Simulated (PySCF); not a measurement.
Gas-phase reaction: TaCl3NH + H + Cl = TaCl4NH2

Computed with PySCF and rigid-rotor harmonic-oscillator thermochemistry at 1 bar. † marks an energy on the PBE0/def2-TZVP geometry and frequencies; other levels use their own. Open shells (unrestricted): H (multiplicity 2), Cl (multiplicity 2, electronic degeneracy 6); the rest are closed-shell singlets. Spin-orbit splitting is ignored; it lowers the true energy and changes the entropy of Cl. B3LYP is the form with VWN-RPA correlation. Ta: scalar-relativistic def2 core potential, no spin-orbit coupling. TaCl3NH, TaCl4NH2: computed as isolated molecules; such fragments, hydroxides, amides, oligomers or adducts are transient or little studied in the gas. The harmonic model lacks anharmonicity and excited electronic states, which grow with temperature; levels with a mode under 35 cm⁻¹ are left out. Soft modes under 120 cm⁻¹ make the harmonic entropy rough for TaCl3NH, TaCl4NH2.

```tsv
level	ΔE electronic, kJ	ΔH°(298 K), kJ	ΔS°(298 K), J/K	ΔG°(2000 K), kJ
B3LYP/def2-TZVP†	-555	-527	-239	-37
BLYP/def2-TZVP†	-544	-515	-239	-25
HF/def2-TZVP†	-438	-410	-239	80
PBE0/def2-SVP†	-574	-545	-239	-56
PBE0/def2-TZVP	-571	-543	-239	-53
```
ΔH° is lowest at PBE0/def2-SVP† and highest at HF/def2-TZVP†. No reference value is set beside these.
